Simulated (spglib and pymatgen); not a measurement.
**YSn3 in Amm2**

Space group Amm2 (No. 38); a = 4.440 Å, b = 4.453 Å, c = 22.275 Å, α = β = γ = 90.00°

```json
[
 {"atom": "Y", "site": "2b", "symmetry": "mm2", "x": "0.5000", "y": "0.5000", "z": "0.9834"},
 {"atom": "Y", "site": "2a", "symmetry": "mm2", "x": "0.0000", "y": "0.0000", "z": "0.2117"},
 {"atom": "Sn", "site": "2b", "symmetry": "mm2", "x": "0.5000", "y": "0.5000", "z": "0.5999"},
 {"atom": "Sn", "site": "2b", "symmetry": "mm2", "x": "0.5000", "y": "0.5000", "z": "0.2299"},
 {"atom": "Sn", "site": "2b", "symmetry": "mm2", "x": "0.5000", "y": "0.5000", "z": "0.3652"},
 {"atom": "Sn", "site": "2a", "symmetry": "mm2", "x": "0.0000", "y": "0.0000", "z": "0.9741"},
 {"atom": "Sn", "site": "2a", "symmetry": "mm2", "x": "0.0000", "y": "0.0000", "z": "0.3630"},
 {"atom": "Sn", "site": "2a", "symmetry": "mm2", "x": "0.0000", "y": "0.0000", "z": "0.5987"}
]
```

Question: List all atoms of the conventional cell.

Answer: 16 atoms, in fractional coordinates:

```tsv
atom	x	y	z
Y	0.5000	0.0000	0.4834
Y	0.5000	0.5000	0.9834
Y	0.0000	0.0000	0.2117
Y	0.0000	0.5000	0.7117
Sn	0.5000	0.0000	0.0999
Sn	0.5000	0.5000	0.5999
Sn	0.5000	0.0000	0.7299
Sn	0.5000	0.5000	0.2299
Sn	0.5000	0.0000	0.8652
Sn	0.5000	0.5000	0.3652
Sn	0.0000	0.0000	0.9741
Sn	0.0000	0.5000	0.4741
Sn	0.0000	0.0000	0.3630
Sn	0.0000	0.5000	0.8630
Sn	0.0000	0.0000	0.5987
Sn	0.0000	0.5000	0.0987
```

The structure is the DFT-relaxed one (GGA, GGA+U or r2SCAN) of Materials Project entry mp-1080522. By spglib and pymatgen, symprec 0.01 Å.
